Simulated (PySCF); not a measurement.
C$_{2}$H$_{7}$ClOSn, singlet, at a GFN2-xTB geometry (such geometries of metal compounds can be far from the true shape) (all electrons, no relativity); CASSCF(4,5)/STO-3G run with PySCF.

The PySCF input:
```python
from pyscf import gto, scf, mcscf
import numpy

mol = gto.M(
    atom='''
Sn    0.651755    0.588265    0.130606
Cl    1.389434   -1.466819   -0.546173
O    -1.300075    0.473391    0.101060
C    -2.153586   -0.547804    0.554909
C    -3.336666   -0.653293   -0.393727
H     0.842558    1.832596   -0.979630
H     1.293152    0.952002    1.669445
H    -2.501660   -0.301970    1.564788
H    -1.636155   -1.513752    0.601053
H    -3.846384    0.304197   -0.450576
H    -4.029138   -1.411166   -0.038136
H    -2.988400   -0.919765   -1.387872
''',
    basis='sto-3g',
    charge=0,
    spin=0,
    verbose=4,
)

mf = scf.RHF(mol)
mf.kernel()
mc = mcscf.CASSCF(mf, 5, 4)
mc.fix_spin_(ss=0.0)
mc.kernel()
occ = numpy.linalg.eigvalsh(mc.fcisolver.make_rdm1(mc.ci, mc.ncas, mc.nelecas))[::-1]
ss = mc.fcisolver.spin_square(mc.ci, mc.ncas, mc.nelecas)[0]
print('natural occupations', occ.round(4), ' <S^2>', round(ss, 4))
```

Q: Write the output that PySCF gives for this input, abridged.

A: 
```
PySCF version 2.14.0

[INPUT] verbose = 4
[INPUT] num. atoms = 12
[INPUT] num. electrons = 94
[INPUT] charge = 0
[INPUT] spin (= nelec alpha-beta = 2S) = 0
[INPUT] symmetry False subgroup None
[INPUT] Mole.unit = angstrom
[INPUT] Symbol           X                Y                Z      unit          X                Y                Z       unit  Magmom
[...]
nuclear repulsion = 602.366649795615
number of shells = 32
number of NR pGTOs = 174
number of NR cGTOs = 58
basis = sto-3g
ecp = {}

******** <class 'pyscf.scf.hf.RHF'> ********
method = RHF
initial guess = minao
damping factor = 0
level_shift factor = 0
DIIS = <class 'pyscf.scf.diis.CDIIS'>
diis_start_cycle = 1
diis_space = 8
diis_damp = 0
SCF conv_tol = 1e-09
SCF conv_tol_grad = None
SCF max_cycles = 50
direct_scf = True
direct_scf_tol = 1e-13
Set gradient conv threshold to 3.16228e-05
Initial guess from minao.
init E= -6553.76752233889
[...]
cycle= 1 E= -6570.57543131457  delta_E= -16.8  |g|= 0.567  |ddm|= 4.04
[...]
cycle= 2 E= -6570.68725471157  delta_E= -0.112  |g|= 0.187  |ddm|= 1.07
[...]
cycle= 3 E= -6570.70016921927  delta_E= -0.0129  |g|= 0.0407  |ddm|= 0.343
[...]
cycle= 4 E= -6570.70102828763  delta_E= -0.000859  |g|= 0.00828  |ddm|= 0.0794
[...]
cycle= 5 E= -6570.70108002666  delta_E= -5.17e-05  |g|= 0.00141  |ddm|= 0.0254
[...]
cycle= 6 E= -6570.70108140516  delta_E= -1.38e-06  |g|= 0.000247  |ddm|= 0.00397
[...]
cycle= 7 E= -6570.70108144531  delta_E= -4.02e-08  |g|= 6.84e-05  |ddm|= 0.000625
[...]
cycle= 8 E= -6570.70108144929  delta_E= -3.98e-09  |g|= 1.42e-05  |ddm|= 0.000223
[...]
cycle= 9 E= -6570.70108144948  delta_E= -1.84e-10  |g|= 2.01e-06  |ddm|= 5.15e-05
[...]
Extra cycle  E= -6570.70108144947  delta_E= 1.82e-12  |g|= 7.49e-07  |ddm|= 4.52e-06
converged SCF energy = -6570.70108144947

******** <class 'pyscf.mcscf.mc1step.CASSCF'> ********
CAS (2e+2e, 5o), ncore = 45, nvir = 8
max_cycle_macro = 50
max_cycle_micro = 4
conv_tol = 1e-07
conv_tol_grad = None
orbital rotation max_stepsize = 0.02
orbital rotation threshold for CI restart = 0.01
augmented hessian ah_max_cycle = 30
augmented hessian ah_conv_tol = 1e-12
augmented hessian ah_linear dependence = 1e-14
augmented hessian ah_level shift = 1e-08
augmented hessian ah_start_tol = 2.5
augmented hessian ah_start_cycle = 3
augmented hessian ah_grad_trust_region = 3
kf_trust_region = 3
kf_interval = 4
ci_response_space = 4
ci_grad_trust_region = 3
with_dep4 0
natorb = False
canonicalization = True
sorting_mo_energy = False
ao2mo_level = 2
internal_rotation = False
******** <class 'pyscf.fci.addons.SpinPenaltyFCISolver'> ********
max. cycles = 50
conv_tol = 1e-08
davidson only = True
linear dependence = 1e-12
level shift = 0.001
max iter space = 12
nroots = 1
pspace_size = 400
spin = None
CASCI E = -6570.70691826473  S^2 = 0.0000000
Set conv_tol_grad to 0.000316228
macro iter   1 ( 21 JK    4 micro), CASSCF E = -6570.71755009992  dE = -1.06318352e-02  S^2 = 0.0000000
               |grad[o]|=0.0173  |grad[c]|= 0.13  |ddm|=0.0245  |maxRot[o]|=0.285
macro iter   2 ( 21 JK    4 micro), CASSCF E = -6570.72202909922  dE = -4.47899930e-03  S^2 = 0.0000000
               |grad[o]|= 0.02  |grad[c]|=0.0281  |ddm|=0.0253  |maxRot[o]|=0.157
macro iter   3 ( 21 JK    4 micro), CASSCF E = -6570.72243256469  dE = -4.03465478e-04  S^2 = 0.0000000
               |grad[o]|=0.0103  |grad[c]|=0.0153  |ddm|=0.014  |maxRot[o]|=0.032
macro iter   4 ( 20 JK    4 micro), CASSCF E = -6570.72285997075  dE = -4.27406053e-04  S^2 = 0.0000000
               |grad[o]|=0.0077  |grad[c]|=0.0175  |ddm|=0.0195  |maxRot[o]|=0.0942
macro iter   5 ( 21 JK    4 micro), CASSCF E = -6570.72290619310  dE = -4.62223516e-05  S^2 = 0.0000000
               |grad[o]|=0.0052  |grad[c]|=0.0216  |ddm|=0.0225  |maxRot[o]|=0.0147
macro iter   6 ( 21 JK    4 micro), CASSCF E = -6570.72287732513  dE =  2.88679639e-05  S^2 = 0.0000000
               |grad[o]|=0.0047  |grad[c]|=0.0254  |ddm|=0.027  |maxRot[o]|=0.00732
[...]
macro iter  13 ( 21 JK    4 micro), CASSCF E = -6570.73431687910  dE = -9.18462993e-05  S^2 = 0.0000000
               |grad[o]|=0.0122  |grad[c]|=0.028  |ddm|=0.0184  |maxRot[o]|=0.0166
macro iter  14 ( 21 JK    4 micro), CASSCF E = -6570.73436656990  dE = -4.96907969e-05  S^2 = 0.0000000
               |grad[o]|=0.0124  |grad[c]|=0.0276  |ddm|=0.0173  |maxRot[o]|=0.0143
macro iter  15 ( 21 JK    4 micro), CASSCF E = -6570.73440533321  dE = -3.87633117e-05  S^2 = 0.0000000
               |grad[o]|=0.0124  |grad[c]|=0.0272  |ddm|=0.0166  |maxRot[o]|=0.0141
macro iter  16 ( 21 JK    4 micro), CASSCF E = -6570.73443267572  dE = -2.73425112e-05  S^2 = 0.0000000
               |grad[o]|=0.0124  |grad[c]|=0.0269  |ddm|=0.0161  |maxRot[o]|=0.0144
macro iter  17 ( 21 JK    4 micro), CASSCF E = -6570.73444616168  dE = -1.34859574e-05  S^2 = 0.0000000
               |grad[o]|=0.0124  |grad[c]|=0.0265  |ddm|=0.0156  |maxRot[o]|=0.0152
macro iter  18 ( 21 JK    4 micro), CASSCF E = -6570.73444710548  dE = -9.43797204e-07  S^2 = 0.0000000
               |grad[o]|=0.0124  |grad[c]|=0.0262  |ddm|=0.0151  |maxRot[o]|=0.0201
macro iter  19 ( 21 JK    4 micro), CASSCF E = -6570.73443739250  dE =  9.71297959e-06  S^2 = 0.0000000
               |grad[o]|=0.0124  |grad[c]|=0.0259  |ddm|=0.0147  |maxRot[o]|=0.0271
macro iter  20 ( 21 JK    4 micro), CASSCF E = -6570.73658017367  dE = -2.14278118e-03  S^2 = 0.0000000
               |grad[o]|=0.0124  |grad[c]|=0.019  |ddm|=0.0124  |maxRot[o]|=0.0512
macro iter  21 ( 21 JK    4 micro), CASSCF E = -6570.73981794037  dE = -3.23776670e-03  S^2 = 0.0000000
               |grad[o]|=0.0113  |grad[c]|=0.0106  |ddm|=0.00578  |maxRot[o]|=0.0872
macro iter  22 ( 21 JK    4 micro), CASSCF E = -6570.74149621694  dE = -1.67827657e-03  S^2 = 0.0000000
               |grad[o]|=0.00882  |grad[c]|=0.0124  |ddm|=0.00606  |maxRot[o]|=0.206
macro iter  23 ( 21 JK    4 micro), CASSCF E = -6570.74281686230  dE = -1.32064535e-03  S^2 = 0.0000000
               |grad[o]|=0.0067  |grad[c]|=0.00877  |ddm|=0.00353  |maxRot[o]|=0.266
macro iter  24 ( 21 JK    4 micro), CASSCF E = -6570.74364595572  dE = -8.29093429e-04  S^2 = 0.0000000
               |grad[o]|=0.00466  |grad[c]|=0.0065  |ddm|=0.00331  |maxRot[o]|=0.267
macro iter  25 ( 16 JK    4 micro), CASSCF E = -6570.74338334093  dE =  2.62614790e-04  S^2 = 0.0000000
               |grad[o]|=0.00277  |grad[c]|=0.00933  |ddm|=0.00446  |maxRot[o]|=0.0883
macro iter  26 ( 20 JK    4 micro), CASSCF E = -6570.74383292631  dE = -4.49585374e-04  S^2 = 0.0000000
               |grad[o]|=0.004  |grad[c]|=0.00193  |ddm|=0.000608  |maxRot[o]|=0.0319
macro iter  27 ( 12 JK    4 micro), CASSCF E = -6570.74389314695  dE = -6.02206437e-05  S^2 = 0.0000000
               |grad[o]|=0.00161  |grad[c]|=0.00246  |ddm|=0.00135  |maxRot[o]|=0.0166
macro iter  28 ( 10 JK    4 micro), CASSCF E = -6570.74392004545  dE = -2.68984932e-05  S^2 = 0.0000000
               |grad[o]|=0.00104  |grad[c]|=0.000913  |ddm|=0.000374  |maxRot[o]|=0.00826
macro iter  29 ( 11 JK    2 micro), CASSCF E = -6570.74392559645  dE = -5.55099996e-06  S^2 = 0.0000000
               |grad[o]|=0.000405  |grad[c]|=0.000217  |ddm|=0.000103  |maxRot[o]|=0.00802
macro iter  30 (  5 JK    1 micro), CASSCF E = -6570.74392583298  dE = -2.36537744e-07  S^2 = 0.0000000
               |grad[o]|=8.73e-05  |grad[c]|=7.58e-05  |ddm|=5.94e-05  |maxRot[o]|=0.00134
macro iter  31 (  1 JK    1 micro), CASSCF E = -6570.74392583309  dE = -1.08229870e-10  S^2 = 0.0000000
               |grad[o]|=2.53e-05  |grad[c]|=1.13e-05  |ddm|=1.06e-05  |maxRot[o]|=    0
1-step CASSCF converged in  31 macro (551 JK 113 micro) steps
CASSCF canonicalization
Density matrix diagonal elements [1.96910301 1.97161864 0.01736203 0.0316501  0.01026622]
CASSCF energy = -6570.74392583309
CASCI E = -6570.74392583309  E(CI) = -5.54566543325836  S^2 = 0.0000000
natural occupations [1.9745e+00 1.9690e+00 3.1300e-02 2.4500e-02 7.0000e-04]  <S^2> 0.0
```
